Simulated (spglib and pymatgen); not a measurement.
# Hf3Ga3Pd2Pt: a form to analyse

Space group P-6 (No. 174); a = b = 7.183 Å, c = 6.985 Å, α = β = 90.00°, γ = 120.00°

| atom | site | symmetry | x | y | z |
|---|---|---|---|---|---|
| Hf | 3j | m.. | 0.3089 | 0.2537 | 0.0000 |
| Hf | 3k | m.. | 0.3566 | 0.2778 | 0.5000 |
| Ga | 6l | 1 | 0.0677 | 0.4017 | 0.2501 |
| Pd | 1c | -6.. | 0.3333 | 0.6667 | 0.0000 |
| Pd | 1d | -6.. | 0.3333 | 0.6667 | 0.5000 |
| Pd | 2i | 3.. | 0.6667 | 0.3333 | 0.2151 |
| Pt | 2g | 3.. | 0.0000 | 0.0000 | 0.2847 |

Which reflections appear in the electron diffraction pattern down [001]?

one of each Friedel pair, out to 0.43 1/Å (kinematic intensities, thin crystal, no double diffraction; above 0.5 % of the strongest):

```
hkl     g (1/Å)  d (Å)  I (%)
------  -------  -----  -----
100       0.161  6.221    2.2
1 -1 0    0.161  6.221    2.2
010       0.161  6.221    2.2
2 -1 0    0.278  3.592    9.4
110       0.278  3.592    9.4
1 -2 0    0.278  3.592    9.4
200       0.321  3.111    6.6
2 -2 0    0.321  3.111    6.6
020       0.321  3.111    6.6
3 -1 0    0.425  2.351     33
3 -2 0    0.425  2.351     23
210       0.425  2.351     23
2 -3 0    0.425  2.351     33
120       0.425  2.351     33
1 -3 0    0.425  2.351     23
```

Structure: Materials Project mp-1224422, relaxed with DFT. Analysis: spglib and pymatgen, 0.01 Å.
